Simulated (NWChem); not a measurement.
```tsv
	SMILES	formula	geometry optimised at
A	[SeH][Be][SH]	BeH2SeS	PBE0/def2-SVP
B	CC#CB(O)F	C3H4BFO	PBE0/def2-SVP
C	O=CO[SiH](O)O	CH4O4Si	PBE-D3(BJ)/def2-SVP
D	C[NH][GeH3]	CH7GeN	PBE0/def2-SVP
```

**Question.** Rank by dipole moment, lowest first, as NWChem gives it at M05-2X/6-31G*. Flexible species stand in one conformer each, which need not be the lowest.

**Answer.** B (0.67 D), D (0.93 D), A (1.23 D), C (1.76 D)
